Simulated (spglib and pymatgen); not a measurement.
Space group I4/mcm (No. 140); a = 7.862 Å, b = 7.862 Å, c = 15.265 Å, α = 90.00°, β = 90.00°, γ = 90.00°

```
atom  site  symmetry       x       y       z
----  ----  --------  ------  ------  ------
Ca      4c     4/m..  0.0000  0.0000  0.0000
Ca     16l       ..m  0.3288  0.1712  0.1467
Zn      4a       422  0.0000  0.0000  0.2500
Zn      8h      m.2m  0.1147  0.3853  0.0000
```

Task: List the spots of the zero-order Laue zone for the beam along [111].

Result: one of each Friedel pair, out to 0.56 1/Å (kinematic intensities, thin crystal, no double diffraction; above 0.5 % of the strongest):

```json
[
 {"hkl": "1 1 -2", "g (1/Å)": "0.223", "d (Å)": "4.494", "I (%)": "3.2"},
 {"hkl": "2 0 -2", "g (1/Å)": "0.286", "d (Å)": "3.495", "I (%)": "7.9"},
 {"hkl": "0 2 -2", "g (1/Å)": "0.286", "d (Å)": "3.495", "I (%)": "7.9"},
 {"hkl": "2 -1 -1", "g (1/Å)": "0.292", "d (Å)": "3.426", "I (%)": "3.2"},
 {"hkl": "1 -2 1", "g (1/Å)": "0.292", "d (Å)": "3.426", "I (%)": "3.2"},
 {"hkl": "2 1 -3", "g (1/Å)": "0.346", "d (Å)": "2.893", "I (%)": "100"},
 {"hkl": "1 2 -3", "g (1/Å)": "0.346", "d (Å)": "2.893", "I (%)": "100"},
 {"hkl": "2 -2 0", "g (1/Å)": "0.360", "d (Å)": "2.780", "I (%)": "60"},
 {"hkl": "2 2 -4", "g (1/Å)": "0.445", "d (Å)": "2.247", "I (%)": "4.1"},
 {"hkl": "3 -2 -1", "g (1/Å)": "0.463", "d (Å)": "2.159", "I (%)": "12"},
 {"hkl": "2 -3 1", "g (1/Å)": "0.463", "d (Å)": "2.159", "I (%)": "12"},
 {"hkl": "3 1 -4", "g (1/Å)": "0.480", "d (Å)": "2.083", "I (%)": "5.6"},
 {"hkl": "1 3 -4", "g (1/Å)": "0.480", "d (Å)": "2.083", "I (%)": "5.6"},
 {"hkl": "3 -3 0", "g (1/Å)": "0.540", "d (Å)": "1.853", "I (%)": "16"},
 {"hkl": "4 -1 -3", "g (1/Å)": "0.560", "d (Å)": "1.786", "I (%)": "16"},
 {"hkl": "1 -4 3", "g (1/Å)": "0.560", "d (Å)": "1.786", "I (%)": "16"}
]
```

Structure: Materials Project mp-2786, relaxed with DFT. Analysis: spglib and pymatgen, 0.01 Å.
